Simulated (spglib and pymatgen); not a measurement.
```cif
data_K2O24Se4V6
_chemical_formula_sum 'K2 V6 Se4 O24'
_space_group_name_H-M_alt 'P63'
_space_group_IT_number 173
_space_group_name_Hall 'P 6c'
_cell_length_a 7.15860
_cell_length_b 7.15860
_cell_length_c 11.93219
_cell_angle_alpha 90.000
_cell_angle_beta 90.000
_cell_angle_gamma 120.000
loop_
_atom_site_label
_atom_site_type_symbol
_atom_site_symmetry_multiplicity
_atom_site_Wyckoff_symbol
_atom_site_fract_x
_atom_site_fract_y
_atom_site_fract_z
_atom_site_occupancy
K1 K 2 b 0.66667 0.33333 0.44920 1
V1 V 6 c 0.12650 0.33310 0.28420 1
Se1 Se 2 b 0.66667 0.33333 0.00560 1
Se2 Se 2 a 0.00000 0.00000 0.06620 1
O1 O 6 c 0.21350 0.41290 0.44470 1
O2 O 6 c 0.13190 0.25430 0.12850 1
O3 O 6 c 0.25230 0.12560 0.31540 1
O4 O 6 c 0.08260 0.54160 0.25940 1
```

### Question
List the strongest reflections for Cu Kα radiation (λ = 1.54184 Å).

### Answer
Simulated powder pattern, Cu Kα, λ = 1.54184 Å (kinematic, ideal powder, no thermal factors, no anomalous dispersion; the 30 strongest lines at most, above 1 %, up to 2θ = 90°):

| 2θ (°) | d (Å) | I/Imax (%) | hkl |
|---|---|---|---|
| 14.29 | 6.200 | 24 | (1 0 -1 0) |
| 14.85 | 5.966 | 5.8 | (0002) |
| 16.11 | 5.501 | 51 | (1 0 -1 1) |
| 20.66 | 4.299 | 26 | (1 0 -1 2) |
| 24.88 | 3.579 | 18 | (1 1 -2 0) |
| 25.99 | 3.428 | 5.7 | (1 1 -2 1) |
| 26.63 | 3.348 | 13 | (1 0 -1 3) |
| 29.09 | 3.069 | 100 | (1 1 -2 2) |
| 29.78 | 3.000 | 32 | (2 0 -2 1) |
| 29.95 | 2.983 | 19 | (0004) |
| 32.55 | 2.751 | 15 | (2 0 -2 2) |
| 33.33 | 2.688 | 32 | (1 0 -1 4) |
| 40.50 | 2.227 | 8.1 | (1 0 -1 5) |
| 41.40 | 2.181 | 5.3 | (2 1 -3 2)+(1 2 -3 2) |
| 44.90 | 2.019 | 6.2 | (1 2 -3 3)+(2 1 -3 3) |
| 45.62 | 1.989 | 5.6 | (0006) |
| 46.51 | 1.953 | 23 | (3 0 -3 2) |
| 48.12 | 1.891 | 6.5 | (2 0 -2 5) |
| 49.46 | 1.843 | 5.9 | (1 2 -3 4)+(2 1 -3 4) |
| 51.03 | 1.790 | 26 | (2 2 -4 0) |
| 54.85 | 1.674 | 11 | (2 0 -2 6) |
| 54.91 | 1.672 | 7.0 | (2 1 -3 5)+(1 2 -3 5) |
| 55.63 | 1.652 | 6.8 | (1 3 -4 2)+(3 1 -4 2) |
| 58.48 | 1.578 | 5.5 | (3 1 -4 3)+(1 3 -4 3) |
| 60.31 | 1.535 | 9.7 | (2 2 -4 4) |
| 61.12 | 1.516 | 7.2 | (2 1 -3 6)+(1 2 -3 6) |
| 62.15 | 1.494 | 11 | (2 0 -2 7) |
| 62.33 | 1.490 | 9.1 | (1 3 -4 4)+(3 1 -4 4) |
| 71.51 | 1.319 | 11 | (1 4 -5 2)+(4 1 -5 2) |
| 73.81 | 1.284 | 7.0 | (2 3 -5 4)+(3 2 -5 4) |

Coordinates from mp-541520 of the Materials Project (computed, not measured). Analysis: spglib and pymatgen, 0.01 Å.
